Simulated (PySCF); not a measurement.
Gas-phase reaction: 3 CH₂Cl + C₂H₂ (acetylene) ⇌ 3 CHCl + C₂H₅

Energies from PySCF (xtb for GFN2), thermal terms from the rigid-rotor harmonic-oscillator model, ideal gas at 1 bar. S°(298 K) at PBE0/def2-TZVP differs from the NASA 1993 table for C₂H₅ (+9 J/mol/K); whether the harmonic model or the table's entry is off was not settled. † marks an energy on the PBE0/def2-TZVP geometry and frequencies; other levels use their own. 6-31G* has spherical d functions here. Open shells (unrestricted): CH₂Cl (multiplicity 2), C₂H₅ (multiplicity 2); the rest are closed-shell singlets. GFN2 has no spin-polarisation term. B3LYP is the form with VWN-RPA correlation. CH₂Cl: computed as isolated molecules; such fragments, hydroxides, amides, oligomers or adducts are transient or little studied in the gas. The harmonic model lacks anharmonicity and excited electronic states, which grow with temperature; levels with a mode under 35 cm⁻¹ are left out. Internal rotation in C₂H₅ is treated as a harmonic vibration of one conformer, which makes the entropy rough. Warning, point group unlike the PBE0 one: CH₂Cl (B3LYP/6-31G*).

ΔH° and ΔS° at 298 K: B3LYP/6-31G* 524 kJ, -8 J/K; GFN2-xTB 408 kJ, 6 J/K; HF/def2-TZVP† 535 kJ, 21 J/K.

**Question.** With the heat capacities included, give log10 K (1 bar) at 500, 1200, 1400, 2000, 2500 K from B3LYP/6-31G*, GFN2-xTB, HF/def2-TZVP†.

**Answer.** 
```
T (K)  B3LYP/6-31G*  GFN2-xTB  HF/def2-TZVP†
-----  ------------  --------  -------------
500           -55.2     -42.5          -54.9
1200          -23.6     -18.0          -22.6
1400          -20.4     -15.5          -19.3
2000          -14.7     -11.0          -13.4
2500          -12.0      -9.0          -10.6
```
